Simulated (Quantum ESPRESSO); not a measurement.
## Input and output of a self-consistent single point for Ti (P6_3/mmc, 4 atoms in the cell) (Quantum ESPRESSO)

Level of theory: PBEsol, PseudoDojo standard norm-conserving (PBESOL) pseudopotentials (plane waves; Quantum ESPRESSO).

This input was run:

```fortran
&CONTROL
    calculation = 'scf',
    prefix = 'pwscf',
    outdir = './out',
    pseudo_dir = './',
    tprnfor = .true.,
    tstress = .true.,
/
&SYSTEM
    ibrav = 0,
    nat = 4,
    ntyp = 1,
    ecutwfc = 85,
    occupations = 'smearing',
    smearing = 'marzari-vanderbilt',
    degauss = 0.0036749,
/
&ELECTRONS
    conv_thr = 1.0d-10,
/
ATOMIC_SPECIES
Ti    47.8670  Ti.upf
ATOMIC_POSITIONS {angstrom}
Ti    0.0000000000    0.0000000000    0.0000000000
Ti    0.0000000000    0.0000000000    4.7867555000
Ti    0.0000000000    1.7178736972    2.3933777500
Ti    1.4877222622    0.8589368486    7.1801332500
K_POINTS {automatic}
10 10 3  0 0 0
CELL_PARAMETERS {bohr}
   5.6227752503     0.0000000000     0.0000000000
  -2.8113876252     4.8694662066     0.0000000000
   0.0000000000     0.0000000000    18.0913138411
```

Output, abridged:

```
     Message from routine setup:
     using ibrav=0 with symmetry is DISCOURAGED, use correct ibrav instead
     G-vector sticks info
     --------------------
     sticks:   dense  smooth     PW     G-vecs:    dense   smooth      PW
     Sum         745     745    211                52619    52619    8103

     bravais-lattice index     =            0
     lattice parameter (alat)  =       5.6228  a.u.
     unit-cell volume          =     495.3386 (a.u.)^3
     number of atoms/cell      =            4
     number of atomic types    =            1
     number of electrons       =        48.00
     number of Kohn-Sham states=           29
     kinetic-energy cutoff     =      85.0000  Ry
     charge density cutoff     =     340.0000  Ry
     scf convergence threshold =      1.0E-10
     mixing beta               =       0.7000
     number of iterations used =            8  plain     mixing
     Exchange-correlation= PBESOL
                           (   1   4  10   8   0   0   0)

     crystal axes: (cart. coord. in units of alat)
               a(1) = (   1.000000   0.000000   0.000000 )
               a(2) = (  -0.500000   0.866025   0.000000 )
               a(3) = (   0.000000   0.000000   3.217506 )

     reciprocal axes: (cart. coord. in units 2 pi/alat)
               b(1) = (  1.000000  0.577350 -0.000000 )
               b(2) = (  0.000000  1.154701  0.000000 )
               b(3) = (  0.000000 -0.000000  0.310800 )

     ./Ti.upf
     Pseudo is Norm-conserving + core correction, Zval = 12.0
     Using radial grid of 1586 points,  6 beta functions with:

     atomic species   valence    mass     pseudopotential
     Ti               12.00    47.86700     Ti( 1.00)

     24 Sym. Ops., with inversion, found (12 have fractional translation)

   Cartesian axes

     site n.     atom                  positions (alat units)
         1        Ti     tau(   1) = (   0.0000000   0.0000000   0.0000000  )
         2        Ti     tau(   2) = (   0.0000000   0.0000000   1.6087531  )
         3        Ti     tau(   3) = (   0.0000000   0.5773503   0.8043765  )
         4        Ti     tau(   4) = (   0.5000000   0.2886751   2.4131296  )

     number of k points=    28  Marzari-Vanderbilt smearing, width (Ry)=  0.0037
                       cart. coord. in units 2pi/alat
        k(    1) = (   0.0000000   0.0000000   0.0000000), wk =   0.0066667
        k(    2) = (   0.0000000   0.0000000   0.1035999), wk =   0.0133333
        k(    3) = (   0.0000000   0.1154701   0.0000000), wk =   0.0400000
   [... 25 lines left out ...]

     Dense  grid:    52619 G-vectors     FFT dimensions: (  36,  36, 108)

     Initial potential from superposition of free atoms

     starting charge      47.9941, renormalised to      48.0000

     Self-consistent Calculation

     iteration #  1     ecut=    85.00 Ry     beta= 0.70
     Davidson diagonalization with overlap
     ethr =  1.00E-02,  avg # of iterations =  3.1

     Threshold (ethr) on eigenvalues was too large:
     Diagonalizing with lowered threshold

     Davidson diagonalization with overlap
     ethr =  1.71E-04,  avg # of iterations =  6.4

     total energy              =    -474.31011918 Ry
     estimated scf accuracy    <       0.18370115 Ry

     iteration #  2     ecut=    85.00 Ry     beta= 0.70
     Davidson diagonalization with overlap
     ethr =  3.83E-04,  avg # of iterations =  3.2

     total energy              =    -474.31345853 Ry
     estimated scf accuracy    <       0.19278759 Ry

     iteration #  3     ecut=    85.00 Ry     beta= 0.70
     Davidson diagonalization with overlap
     ethr =  3.83E-04,  avg # of iterations =  6.3

     total energy              =    -474.24615221 Ry
     estimated scf accuracy    <       2.37498948 Ry

   [... 17 blocks of this kind left out ...]

     iteration # 21     ecut=    85.00 Ry     beta= 0.70
     Davidson diagonalization with overlap
     ethr =  4.11E-13,  avg # of iterations =  1.3

     total energy              =    -474.37938435 Ry
     estimated scf accuracy    <          1.7E-10 Ry

     iteration # 22     ecut=    85.00 Ry     beta= 0.70
     Davidson diagonalization with overlap
     ethr =  3.52E-13,  avg # of iterations =  1.0

     End of self-consistent calculation

          k = 0.0000 0.0000 0.0000 (  6539 PWs)   bands (ev):

   -44.2734 -44.2269 -44.2140 -44.1669 -20.8873 -20.6198 -20.5793 -20.3818
   -20.3818 -20.3577 -20.3577 -20.3162 -20.3162 -20.3016 -20.2918 -20.2918
     6.3627   8.0966   8.1267   9.8550  12.4520  12.4669  13.0106  13.0106
    13.0833  13.0834  13.2188  13.3616  13.3629

          k = 0.0000 0.0000 0.1036 (  6551 PWs)   bands (ev):

   -44.2665 -44.2476 -44.1932 -44.1740 -20.8495 -20.7457 -20.4509 -20.3772
   -20.3772 -20.3657 -20.3657 -20.3419 -20.3081 -20.3081 -20.2965 -20.2965
     6.5800   7.1997   9.0695   9.6874  12.3502  12.6549  12.7877  13.0726
    13.0728  13.0964  13.1431  13.1432  13.2770

   [... 26 blocks of this kind left out ...]

     the Fermi energy is    12.3528 ev

!    total energy              =    -474.37938435 Ry
     estimated scf accuracy    <          6.8E-11 Ry
     smearing contrib. (-TS)   =      -0.00001473 Ry
     internal energy E=F+TS    =    -474.37936962 Ry

     The total energy is F=E-TS. E is the sum of the following terms:
     one-electron contribution =    -171.16652805 Ry
     hartree contribution      =      99.41684841 Ry
     xc contribution           =     -68.87704711 Ry
     ewald contribution        =    -333.75264287 Ry

     convergence has been achieved in  22 iterations

     Forces acting on atoms (cartesian axes, Ry/au):

     atom    1 type  1   force =     0.00000000    0.00000000    0.00000000
   [... zero for the other atoms too ...]

     Total force =     0.000000     Total SCF correction =     0.000000

          total   stress  (Ry/bohr**3)                   (kbar)     P=      -87.96
  -0.00057999  -0.00000000   0.00000000          -85.32       -0.00        0.00
  -0.00000000  -0.00057999   0.00000000           -0.00      -85.32        0.00
   0.00000000   0.00000000  -0.00063373            0.00        0.00      -93.23

   JOB DONE.
```

The run converged in 22 iterations.

The starting cell was generated: these elements placed on a structure prototype, without a prior relaxation; it need not be a known phase or ordering of this composition. Its lattice was rescaled by a random factor within 2.5 % of one. Spin polarisation is off. With a pressure of about -9 GPa the cell is away from its equilibrium volume at this level.

Cost on one core of a shared machine: roughly 3 min.
